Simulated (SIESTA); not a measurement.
# Parameter sweep on BN (P6_3mc, 12 atoms in the cell)

```
BN
1.0
    2.66758     0.00000     0.00000
   -1.33379     2.31019     0.00000
    0.00000     0.00000    13.08970
B N
6 6
Direct
  0.00000   0.00000   0.00000
  0.00000   0.00000   0.50000
  0.66667   0.33333   0.83325
  0.33333   0.66667   0.33325
  0.66667   0.33333   0.16650
  0.33333   0.66667   0.66650
  0.00000   0.00000   0.87460
  0.00000   0.00000   0.37460
  0.66667   0.33333   0.70785
  0.33333   0.66667   0.20785
  0.66667   0.33333   0.04150
  0.33333   0.66667   0.54150
```

Base run A: GGA PBE, numerical atomic orbitals TZP, PseudoDojo PBE standard norm-conserving potentials (rewritten from UPF to PSML) (SIESTA 5.4.2), self-consistent single point.

Its settings: XC.functional = GGA; XC.authors = PBE; potentials = PseudoDojo PBE standard; PAO.BasisSize = TZP; PAO.EnergyShift = 0.01 Ry; MeshCutoff = 300 Ry; kgrid.MonkhorstPack = 6 6 1; OccupationFunction = MP; OccupationMPOrder = 1; ElectronicTemperature = 50 meV; MaxSCFIterations = 150; SCF.Mixer.Method = Broyden; SCF.Mixer.Weight = 0.25; SCF.Mixer.History = 8; SCF.DM.Tolerance = 1.0E-05.

The starting cell was generated: these elements placed on a structure prototype, without a prior relaxation; it need not be a known phase or ordering of this composition. Its lattice was rescaled by a random factor within 2.5 % of one. Values carry the incompleteness of an atom-centred basis. In the base run, with a pressure of about -33 GPa the cell is away from its equilibrium volume at this level.

```csv
run,change,pressure (GPa),largest force (eV/Å),gap on the mesh (eV)
A,base,-33.45,0.185,5.067
B,XC.functional: GGA → LDA; XC.authors: PBE → PW92; pseudopotentials: PseudoDojo PBE standard → PseudoDojo LDA standard [LDA PW92],-44.53,0.180,4.937
C,XC.authors: PBE → PBEsol; pseudopotentials: PseudoDojo PBE standard → PseudoDojo PBEsol standard [GGA PBEsol],-37.78,0.183,4.895
D,XC.authors: PBE → RPBE [GGA RPBE],-31.61,0.183,5.165
E,XC.authors: PBE → revPBE [GGA revPBE],-32.17,0.184,5.137
F,XC.authors: PBE → BLYP [GGA BLYP],-24.29,0.189,5.352
G,XC.authors: PBE → WC [GGA WC],-36.76,0.186,4.906
H,XC.functional: GGA → VDW; XC.authors: PBE → LMKLL [VDW LMKLL],-19.92,0.200,5.529
I,XC.functional: GGA → VDW; XC.authors: PBE → BH [VDW BH],-35.70,0.192,5.004
```

Run E against A: The pressure goes from -33.45 to -32.17 GPa, the largest force hardly changes (0.185 to 0.184 eV/Å) and the gap on the mesh goes from 5.067 to 5.137 eV.

Run D against A: The pressure goes from -33.45 to -31.61 GPa, the largest force hardly changes (0.185 to 0.183 eV/Å) and the gap on the mesh goes from 5.067 to 5.165 eV.

Run B against A: The pressure goes from -33.45 to -44.53 GPa, the largest force hardly changes (0.185 to 0.180 eV/Å) and the gap on the mesh goes from 5.067 to 4.937 eV.
